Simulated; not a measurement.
**What a tighter setting buys: basis.ecutwfc, Nb4Pd (P1, 5 atoms in the cell)**

```xyz
5
Lattice="0.0000 2.2282 11.4926 1.7133 0.0000 11.4926 1.7133 2.2282 0.0000" Properties=species:S:1:pos:R:3 pbc="T T T"
Nb     1.7335     2.2191     9.3351
Nb     1.7289     2.2382    13.6539
Nb     1.7121     2.2338    18.4502
Nb     1.6872     2.2458     4.5216
Pd    -0.0084    -0.0240     0.0098
```

Computed with PBEsol, PAW files made with PBE (plane waves).

Base settings: basis.ecutwfc = 420 eV; kpoints.mp_grid.grid = 6 6 6; kpoints.mp_grid.shift = 0.5 0.5 0.5; hamiltonian.xc = pbesol; hamiltonian.pseudopotentials = {kind: paw} (the program's default PAW files); scf.occupations.method = fermi_dirac; scf.occupations.width = 0.1 eV.

Misses are taken against the tightest run, 840 eV, which need not be fully converged itself. The energy is the free energy per atom.

The count of work is k-points × plane waves × bands × iterations; it is no time, and leaves out set-up, grids and terms that scale otherwise. Core times come from one kind of shared machine and are given to one figure; runs under 30 s give none.

The program's pressure holds its estimate of the finite-basis (Pulay) stress, which hides part of the cutoff error; the uncorrected pressure shows it.

The starting cell comes from a database of computed structures (which also holds hypothetical and non-ambient phases and stackings), without a prior relaxation at this level. Its atoms were displaced at random from the sites of space group no. 69. Spin polarisation is off. In the base run, with a pressure of about -7 GPa the cell is away from its equilibrium volume at this level. The program's pressure includes its estimate of the finite-basis (Pulay) stress. Without a gap this mesh is coarse (it stands for a supercell whose shortest vector is 17 Å).

```
basis.ecutwfc  energy less reference (meV/atom)  pressure less reference (GPa)  largest difference in the force on any atom (eV/Å)  uncorrected pressure less reference (GPa)  count of work / reference  core time / reference (rough)
-------------  --------------------------------  -----------------------------  --------------------------------------------------  -----------------------------------------  -------------------------  -----------------------------
170 eV                                  9758.62                          -4.65                                               1.278                                    -334.48                      0.071                              –
210 eV                                  2400.24                           4.03                                               0.224                                    -111.38                       0.12                              –
250 eV                                   485.95                           0.46                                               0.100                                     -30.59                       0.15                              –
295 eV                                    62.90                          -0.09                                               0.006                                      -5.62                       0.19                              –
335 eV                                     7.61                          -0.01                                               0.001                                      -0.86                       0.25                              –
380 eV                                     1.09                           0.01                                               0.001                                      -0.04                       0.30                            0.4
420 eV                                     0.69                           0.01                                               0.001                                      -0.01                       0.36                            0.5
485 eV                                     0.32                           0.00                                               0.001                                      -0.01                       0.42                            0.6
545 eV                                     0.20                           0.00                                               0.000                                       0.00                       0.53                            0.6
630 eV                                     0.10                           0.00                                               0.000                                       0.00                       0.64                            0.7
735 eV                                     0.03                           0.00                                               0.000                                       0.00                       0.81                            0.8
840 eV                                     0.00                           0.00                                               0.000                                       0.00                        1.0                              1
```

Coarsest setting among those run that, with all tighter ones, holds the energy within 5 meV/atom of the reference: 380 eV, off by 1.1 meV/atom; it needs 0.30 of the reference's count of work and about 0.4 of the reference's time.

The step from 170 eV to 335 eV: it takes the miss in the energy from 9800 to 7.6 meV/atom, for 3.6 times the count of work.

Keys are those of the program.
